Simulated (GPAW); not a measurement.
**S/Ir(100): work function by functional and basis**

Wanted: work functions and dipole of S/Ir(100), with the cost of each level.

Calculated with GPAW 26.7.0; GPAW, PAW setups; slab in vacuum, relaxation, in the first sound run; inputs show where later runs differ.

### 1. Starting point

The cell holds 5 atoms: 4 Ir and 1 S. Its edges and angles: a = 2.715 Å, b = 2.715 Å, c = 25.488 Å, α = 90.0°, β = 90.0°, γ = 90.0°. Vacuum lies along c.

### 2. Relaxation

The atoms are relaxed first, since the surface dipole, and with it the work function, follows the positions of the outer layers. The lowest 2 atoms are held at bulk positions and keep their forces.

File run.py:

```python
import json
import numpy as np
from ase import Atoms
from ase.constraints import FixAtoms
from ase.optimize import BFGS
from gpaw import GPAW, PW

slab = Atoms(
    ['Ir', 'Ir', 'Ir', 'Ir', 'S'],
    positions=[
        [1.35765, 1.35765, 9.00000],
        [0.00000, 0.00000, 10.92000],
        [1.35765, 1.35765, 12.84000],
        [0.00000, 0.00000, 14.76000],
        [1.35765, 1.35765, 16.48786]],
    cell=[[2.71529, 0.0, 0.0], [0.0, 2.71529, 0.0], [0.0, 0.0, 25.48786]],
    pbc=[True, True, False])

slab.calc = GPAW(mode=PW(400), xc='PBE', kpts={'size': (12, 12, 1), 'gamma': True},
                 occupations={'name': 'fermi-dirac', 'width': 0.1}, nbands='160%',
                 convergence={'density': 1e-05}, maxiter=200,
                 poissonsolver={'dipolelayer': 'xy'},
                 symmetry={'tolerance': 1e-3, 'extra_ids': [1, 1, 0, 0, 0]}, txt='slab.txt')
result = {}
slab.set_constraint(FixAtoms([0, 1]))
path = []
opt = BFGS(slab, maxstep=0.2)
opt.attach(lambda: path.append((slab.get_potential_energy(), slab.positions.tolist(), slab.get_forces().tolist())))
result['relaxed'] = bool(opt.run(fmax=0.03, steps=40))
result['path'] = path
energy = slab.get_potential_energy()
fermi = slab.calc.get_fermi_level()
v = slab.calc.get_electrostatic_potential().mean((0, 1)) - fermi
n = slab.calc.get_pseudo_density().mean((0, 1))
L = slab.cell[2, 2]
z = np.arange(len(v)) * L / len(v)
low, high = slab.positions[:, 2].min(), slab.positions[:, 2].max()
below, above = np.interp([low - 6.8, high + 6.8], z, v)
slopes = [np.interp(x, z, np.gradient(v, z)) for x in (low - 6.8, high + 6.8)]
eps = np.array([[slab.calc.get_eigenvalues(k, s) for k in range(len(slab.calc.get_ibz_k_points()))]
                for s in range(slab.calc.get_number_of_spins())]) - fermi
top, bottom = eps[eps < 0].max(), eps[eps > 0].min()
dipole = slab.get_dipole_moment()[2]
print(f'energy {energy:.4f} eV, Fermi level {fermi:.4f} eV, dipole {dipole:.5f} e A')
print(f'potential 6.8 A off the faces, from the Fermi level: lower {below:.4f} eV, upper {above:.4f} eV')
print(f'slope of the potential there: lower {slopes[0]:.5f}, upper {slopes[1]:.5f} eV/A')
print(f'nearest levels on the mesh: {top:.4f} and {bottom:.4f} eV')
print('magnetic moment', round(slab.get_magnetic_moment(), 3))
result.update(energy=energy, fermi=fermi, dipole=dipole, below=below, above=above, slopes=slopes, edges=[top, bottom],
              z=z.tolist(), v=v.tolist(), n=n.tolist(), positions=slab.positions.tolist(),
              forces=slab.get_forces(apply_constraint=False).tolist(), moments=slab.get_magnetic_moments().tolist())
json.dump(result, open('result.json', 'w'))
```

Launch:

```
$ OMP_NUM_THREADS=1 OPENBLAS_NUM_THREADS=1 python run.py
```

The log of the run:

```text
Step          Energy          fmax
BFGS:    0      -39.183020        1.090138
BFGS:    1      -39.205931        0.924138
BFGS:    2      -39.270548        0.185055
BFGS:    3      -39.272326        0.135748
BFGS:    4      -39.272602        0.105389
BFGS:    5      -39.272991        0.009252
energy -39.1801 eV, Fermi level 2.2265 eV, dipole 0.05060 e A
potential 6.8 A off the faces, from the Fermi level: lower 5.5598 eV, upper 4.3179 eV
slope of the potential there: lower -0.00008, upper 0.00003 eV/A
nearest levels on the mesh: -0.0093 and 0.0109 eV
magnetic moment 0.0
```

Run time: 11 min. Hardware: 1 thread of Arm Neoverse V2, shared host; peak memory 0.27 GiB.

Step by step:

```csv
step,energy less that of the first step (eV),largest force (eV/Å)
1,0.0000,1.0901
2,-0.0230,0.9241
3,-0.0868,0.1851
4,-0.0886,0.1357
5,-0.0890,0.1054
6,-0.0897,0.0093
```

The atoms that moved most (Å):

```csv
atom,dx,dy,dz,length
Ir4,0.000,0.000,0.104,0.104
S5,0.000,0.000,-0.077,0.077
Ir3,0.000,0.000,0.020,0.020
```

The relaxed structure:

```xyz
5
Lattice="2.7153 0.0000 0.0000 0.0000 2.7153 0.0000 0.0000 0.0000 25.4879" Properties=species:S:1:pos:R:3
Ir    1.3576    1.3576    9.0000
Ir    0.0000    0.0000   10.9200
Ir    1.3576    1.3576   12.8604
Ir    0.0000    0.0000   14.8638
S     1.3576    1.3576   16.4113
```

This step gave:

```yaml
dipole_along_the_normal: 0.05060 e·Å
levels_nearest_the_fermi_level_on_the_mesh: -0.009270, 0.01090 eV from the Fermi level
upper_work_function: 4.318 eV
lower_work_function: 5.560 eV
```

The electrostatic potential energy of an electron (without an applied field's), less the Fermi level, planar mean oscillates, so the rows of the table below give means over windows of 1.91 Å about each position, cut where the curve ends. Its maxima inside the range that stand out by 2 % of the span (Å: eV): 10.0: -4.35, 11.9: -4.41, 13.8: -3.87, 15.7: -8.94. Its minima: 9.0: -26.0, 10.9: -26.7, 12.9: -26.6, 14.9: -27.4, 16.4: -24.5.

Table of electrostatic potential energy of an electron (without an applied field's), less the Fermi level, planar mean by z; means over each step:

```csv
z (Å),"electrostatic potential energy of an electron (without an applied field's), less the Fermi level, planar mean (eV)"
0.95,5.50
2.86,5.56
4.77,5.56
6.68,5.21
8.59,-11.8
10.50,-14.7
12.41,-14.7
14.32,-14.6
16.23,-13.7
18.14,3.43
20.05,4.31
21.96,4.32
23.87,4.32
```

The pseudo valence density, planar mean oscillates, so the rows of the table below give means over windows of 1.91 Å about each position, cut where the curve ends. Its maxima inside the range that stand out by 2 % of the span (Å: e/Å³): 8.9: 1.93, 10.8: 1.93, 13.0: 1.92, 14.9: 2.01. Its minima: 10.0: 0.491, 11.9: 0.476, 13.8: 0.443.

The pseudo valence density, planar mean by z; means over each step:

z (Å), pseudo valence density, planar mean (e/Å³) and a bar:
```
     4.77       0.00 
     6.68       0.01 
     8.59       0.93 ##########################
    10.50       1.06 ##############################
    12.41       1.05 ##############################
    14.32       1.03 #############################
    16.23       0.56 ################
    18.14       0.05 #
    20.05       0.00
```

The relaxation lowered the energy of the cell by 0.0897 eV (energies extrapolated to zero smearing; the optimiser's log prints free energies). The largest force left on a free atom is 0.0093 eV/Å.

### 3. Plane waves, PBE

With the geometry fixed, the planar mean of the potential gives the vacuum level on each side.

This step: GPAW, PAW setups; slab in vacuum (GPAW 26.7.0).

run.py: that of step 2 with these lines changed.

```diff
@@ -3,4 +3,2 @@
 from ase import Atoms
-from ase.constraints import FixAtoms
-from ase.optimize import BFGS
 from gpaw import GPAW, PW
@@ -12,5 +10,5 @@
         [0.00000, 0.00000, 10.92000],
-        [1.35765, 1.35765, 12.84000],
-        [0.00000, 0.00000, 14.76000],
-        [1.35765, 1.35765, 16.48786]],
+        [1.35765, 1.35765, 12.86040],
+        [-0.00000, 0.00000, 14.86381],
+        [1.35765, 1.35765, 16.41134]],
     cell=[[2.71529, 0.0, 0.0], [0.0, 2.71529, 0.0], [0.0, 0.0, 25.48786]],
@@ -22,10 +20,4 @@
                  poissonsolver={'dipolelayer': 'xy'},
-                 symmetry={'tolerance': 1e-3, 'extra_ids': [1, 1, 0, 0, 0]}, txt='slab.txt')
+                 symmetry={'tolerance': 1e-3}, txt='slab.txt')
 result = {}
-slab.set_constraint(FixAtoms([0, 1]))
-path = []
-opt = BFGS(slab, maxstep=0.2)
-opt.attach(lambda: path.append((slab.get_potential_energy(), slab.positions.tolist(), slab.get_forces().tolist())))
-result['relaxed'] = bool(opt.run(fmax=0.03, steps=40))
-result['path'] = path
 energy = slab.get_potential_energy()
```

The log of the run:

```text
energy -39.1801 eV, Fermi level 2.2265 eV, dipole 0.05066 e A
potential 6.8 A off the faces, from the Fermi level: lower 5.5602 eV, upper 4.3177 eV
slope of the potential there: lower -0.00008, upper 0.00003 eV/A
nearest levels on the mesh: -0.0093 and 0.0110 eV
magnetic moment 0.0
```

Elapsed: 2.3 min, on 1 thread; peak memory 0.27 GiB.

Numbers from this step:

```
dipole along the normal                    : 0.05066 e·Å
levels nearest the Fermi level on the mesh : -0.009278, 0.01097 eV from the Fermi level
```

The electrostatic potential energy of an electron (without an applied field's), less the Fermi level, planar mean oscillates, so the rows of the table below give means over windows of 1.91 Å about each position, cut where the curve ends. Its maxima inside the range that stand out by 2 % of the span (Å: eV): 10.0: -4.35, 11.9: -4.41, 13.8: -3.87, 15.7: -8.94. Its minima: 9.0: -26.0, 10.9: -26.7, 12.9: -26.6, 14.9: -27.4, 16.4: -24.5.

Electrostatic potential energy of an electron (without an applied field's), less the Fermi level, planar mean against z; means over each step:

z (Å), electrostatic potential energy of an electron (without an applied field's), less the Fermi level, planar mean (eV) and a bar from the least value:
```
     0.95        5.5 ##############################
     2.86        5.6 ##############################
     4.77        5.6 ##############################
     6.68        5.2 #############################
     8.59      -11.8 ####
    10.50      -14.7 
    12.41      -14.7 
    14.32      -14.6 
    16.23      -13.7 ##
    18.14        3.4 ###########################
    20.05        4.3 ############################
    21.96        4.3 ############################
    23.87        4.3 ############################
```

The pseudo valence density, planar mean oscillates, so the rows of the table below give means over windows of 1.91 Å about each position, cut where the curve ends. Its maxima inside the range that stand out by 2 % of the span (Å: e/Å³): 8.9: 1.93, 10.8: 1.93, 13.0: 1.92, 14.9: 2.01. Its minima: 10.0: 0.491, 11.9: 0.476, 13.8: 0.443.

The pseudo valence density, planar mean by z; means over each step:

z (Å), pseudo valence density, planar mean (e/Å³) and a bar:
```
     4.77       0.00 
     6.68       0.01 
     8.59       0.93 ##########################
    10.50       1.06 ##############################
    12.41       1.05 ##############################
    14.32       1.03 #############################
    16.23       0.56 ################
    18.14       0.05 #
    20.05       0.00
```

Force by atom:

```csv
atom,x (eV/Å),y (eV/Å),z (eV/Å),size
Ir1,0.000,0.000,0.796,0.796
Ir2,0.000,0.000,-0.812,0.812
Ir3,0.000,0.000,0.002,0.002
Ir4,0.000,0.000,0.001,0.001
S5,0.000,0.000,0.009,0.009
```

The potential is flat to 8.4e-5 eV/Å where it is read, so the vacuum is wide enough.

### 4. Self-consistent run: xc = "vdW-DF2"

The same geometry under vdW-DF2, to see how far the functional moves the levels against the vacuum (the van der Waals functionals take revPBE setups).

run.py: that of step 3 with these lines changed.

```diff
@@ -16,3 +16,3 @@
 
-slab.calc = GPAW(mode=PW(400), xc='PBE', kpts={'size': (12, 12, 1), 'gamma': True},
+slab.calc = GPAW(mode=PW(400), xc='vdW-DF2', kpts={'size': (12, 12, 1), 'gamma': True},
                  occupations={'name': 'fermi-dirac', 'width': 0.1}, nbands='160%',
```

The log of the run:

```text
energy -686.4243 eV, Fermi level 2.0997 eV, dipole 0.04539 e A
potential 6.8 A off the faces, from the Fermi level: lower 5.8327 eV, upper 4.7195 eV
slope of the potential there: lower -0.00009, upper 0.00003 eV/A
nearest levels on the mesh: -0.0276 and 0.0043 eV
magnetic moment 0.0
```

The job ended after 2.5 min (1 thread; peak memory 0.39 GiB).

This step gave:

```
dipole along the normal                    : 0.04539 e·Å
levels nearest the Fermi level on the mesh : -0.02757, 0.004258 eV from the Fermi level
upper work function                        : 4.719 eV
lower work function                        : 5.833 eV
```

The electrostatic potential energy of an electron (without an applied field's), less the Fermi level, planar mean oscillates, so the rows of the table below give means over windows of 1.91 Å about each position, cut where the curve ends. Its maxima inside the range that stand out by 2 % of the span (Å: eV): 10.0: -4.72, 11.9: -4.77, 13.8: -4.23, 15.7: -9.05. Its minima: 9.0: -26.1, 10.9: -26.9, 12.9: -26.8, 14.9: -27.6, 16.4: -24.5.

Table of electrostatic potential energy of an electron (without an applied field's), less the Fermi level, planar mean by z; means over each step:

```csv
z (Å),"electrostatic potential energy of an electron (without an applied field's), less the Fermi level, planar mean (eV)"
0.95,5.78
2.86,5.83
4.77,5.83
6.68,5.41
8.59,-12.0
10.50,-15.0
12.41,-14.9
14.32,-14.8
16.23,-13.7
18.14,3.75
20.05,4.72
21.96,4.72
23.87,4.72
```

The pseudo valence density, planar mean oscillates, so the rows of the table below give means over windows of 1.91 Å about each position, cut where the curve ends. Its maxima inside the range that stand out by 2 % of the span (Å: e/Å³): 8.9: 1.94, 10.8: 1.94, 13.0: 1.93, 14.9: 2.02. Its minima: 10.0: 0.487, 11.9: 0.472, 13.8: 0.439.

Table of pseudo valence density, planar mean by z; means over each step:

```csv
z (Å),"pseudo valence density, planar mean (e/Å³)"
4.77,1.2e-4
6.68,0.0154
8.59,0.926
10.50,1.06
12.41,1.05
14.32,1.03
16.23,0.559
18.14,0.0480
20.05,1.8e-4
```

Force by atom:

```csv
atom,x (eV/Å),y (eV/Å),z (eV/Å),size
Ir1,0.00,0.00,-0.74,0.74
Ir2,0.00,0.00,-0.79,0.79
Ir3,0.00,0.00,0.15,0.15
Ir4,0.00,0.00,0.04,0.04
S5,0.00,0.00,1.34,1.34
```

The upper face's work function is 4.719 eV, against 4.318 eV in the first plane-wave PBE run at this geometry.

### 5. Self-consistent run: xc = "LDA"

The same geometry under LDA, to see how far the functional moves the levels against the vacuum.

run.py: that of step 4 with these lines changed.

```diff
@@ -16,3 +16,3 @@
 
-slab.calc = GPAW(mode=PW(400), xc='vdW-DF2', kpts={'size': (12, 12, 1), 'gamma': True},
+slab.calc = GPAW(mode=PW(400), xc='LDA', kpts={'size': (12, 12, 1), 'gamma': True},
                  occupations={'name': 'fermi-dirac', 'width': 0.1}, nbands='160%',
```

The log of the run:

```text
energy -45.5460 eV, Fermi level 1.9145 eV, dipole 0.05381 e A
potential 6.8 A off the faces, from the Fermi level: lower 5.9064 eV, upper 4.5864 eV
slope of the potential there: lower -0.00009, upper 0.00003 eV/A
nearest levels on the mesh: -0.0085 and 0.0115 eV
magnetic moment 0.0
```

The job ended after 2.3 min (1 thread; peak memory 0.27 GiB).

This step gave:

| Item | Value |
| --- | --- |
| dipole along the normal | 0.05381 e·Å |
| levels nearest the Fermi level on the mesh | -0.008485, 0.01151 eV from the Fermi level |
| upper work function | 4.586 eV |
| lower work function | 5.906 eV |

Electrostatic potential energy of an electron (without an applied field's), less the Fermi level, planar mean against z:

```csv
z (Å),"electrostatic potential energy of an electron (without an applied field's), less the Fermi level, planar mean (eV)"
0.0,5.25
0.5,5.91
1.0,5.91
1.5,5.91
2.0,5.91
2.5,5.91
3.0,5.91
3.5,5.91
4.0,5.91
4.5,5.91
5.0,5.90
5.5,5.90
6.0,5.89
6.5,5.83
7.0,5.59
7.5,4.67
8.0,1.03
8.5,-11.6
9.0,-25.5
9.5,-12.5
10.0,-4.10
10.5,-15.8
11.0,-25.7
11.5,-10.4
12.0,-4.52
12.5,-18.0
13.0,-24.7
13.5,-8.44
14.0,-4.23
14.5,-18.3
15.0,-25.7
15.5,-11.1
16.0,-13.1
16.5,-23.1
17.0,-4.68
17.5,2.55
18.0,4.16
18.5,4.50
19.0,4.57
19.5,4.58
20.0,4.59
20.5,4.59
21.0,4.59
21.5,4.59
22.0,4.59
22.5,4.59
23.0,4.59
23.5,4.59
24.0,4.59
24.5,4.59
25.0,4.59
```

The upper face's work function is 4.586 eV, against 4.318 eV in the first plane-wave PBE run at this geometry.

### 6. OptPBE vdW: xc = "optPBE-vdW"

The same geometry under optPBE-vdW, to see how far the functional moves the levels against the vacuum (the van der Waals functionals take revPBE setups).

run.py: that of step 5 with these lines changed.

```diff
@@ -16,3 +16,3 @@
 
-slab.calc = GPAW(mode=PW(400), xc='LDA', kpts={'size': (12, 12, 1), 'gamma': True},
+slab.calc = GPAW(mode=PW(400), xc='optPBE-vdW', kpts={'size': (12, 12, 1), 'gamma': True},
                  occupations={'name': 'fermi-dirac', 'width': 0.1}, nbands='160%',
```

The log of the run:

```text
energy -109.7539 eV, Fermi level 2.0833 eV, dipole 0.04687 e A
potential 6.8 A off the faces, from the Fermi level: lower 5.7207 eV, upper 4.5710 eV
slope of the potential there: lower -0.00009, upper 0.00003 eV/A
nearest levels on the mesh: -0.0028 and 0.0072 eV
magnetic moment 0.0
```

Wall time 2.4 min (1 thread); peak memory 0.39 GiB.

This step gave:

- dipole along the normal: 0.04687 e·Å
- levels nearest the Fermi level on the mesh: -0.002832, 0.007180 eV from the Fermi level
- upper work function: 4.571 eV
- lower work function: 5.721 eV

The electrostatic potential energy of an electron (without an applied field's), less the Fermi level, planar mean by z:

```csv
z (Å),"electrostatic potential energy of an electron (without an applied field's), less the Fermi level, planar mean (eV)"
0.0,5.15
0.5,5.72
1.0,5.72
1.5,5.72
2.0,5.72
2.5,5.72
3.0,5.72
3.5,5.72
4.0,5.72
4.5,5.72
5.0,5.72
5.5,5.71
6.0,5.69
6.5,5.62
7.0,5.35
7.5,4.38
8.0,0.729
8.5,-11.8
9.0,-25.7
9.5,-12.8
10.0,-4.51
10.5,-16.1
11.0,-25.9
11.5,-10.7
12.0,-4.92
12.5,-18.2
13.0,-24.8
13.5,-8.78
14.0,-4.62
14.5,-18.5
15.0,-25.9
15.5,-11.3
16.0,-13.3
16.5,-23.3
17.0,-4.78
17.5,2.47
18.0,4.10
18.5,4.46
19.0,4.54
19.5,4.56
20.0,4.57
20.5,4.57
21.0,4.57
21.5,4.57
22.0,4.57
22.5,4.57
23.0,4.57
23.5,4.57
24.0,4.57
24.5,4.57
25.0,4.57
```

The upper face's work function is 4.571 eV, against 4.318 eV in the first plane-wave PBE run at this geometry.

(Continued in part 2 of 2.)

[Logs are printed without paths, hosts, clocks, repeated set-up lines and the standing remarks that a program may print on its own settings, such as how far it seeks lower states.]

[Hosts, paths, dates, database ids (printed as entryN), source tags and the programs' standing remarks are cut or masked in the printed files.]
